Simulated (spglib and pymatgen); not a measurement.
```yaml
crystal:
  lattice:
    - [0.00000, 4.11034, 4.11034]
    - [4.11034, 0.00000, 4.11034]
    - [4.11034, 4.11034, 0.00000]
  atoms:
    - { symbol: Ba, position: [0.25000, 0.25000, 0.25000] }
    - { symbol: Ba, position: [0.75000, 0.75000, 0.75000] }
    - { symbol: Ta, position: [0.00000, 0.00000, 0.00000] }
    - { symbol: Mn, position: [0.50000, 0.50000, 0.50000] }
    - { symbol: O, position: [0.75494, 0.24506, 0.24506] }
    - { symbol: O, position: [0.24506, 0.75494, 0.75494] }
    - { symbol: O, position: [0.24506, 0.75494, 0.24506] }
    - { symbol: O, position: [0.75494, 0.24506, 0.75494] }
    - { symbol: O, position: [0.24506, 0.24506, 0.75494] }
    - { symbol: O, position: [0.75494, 0.75494, 0.24506] }
```

Q: Compute the reciprocal basis b1, b2, b3 (a_i·b_j = 2π δ_ij).

A: rows in 1/Å:
```
-0.7643   0.7643   0.7643
 0.7643  -0.7643   0.7643
 0.7643   0.7643  -0.7643
```

Zone volume 1.786 Å⁻³.

Q: Reduce the Γ-centred 7×7×7 Monkhorst–Pack mesh by symmetry and time reversal: how many points are left?

A: 20 of 343.

Coordinates from mp-1228319 of the Materials Project (computed, not measured). Worked out with spglib and pymatgen to 0.01 Å.
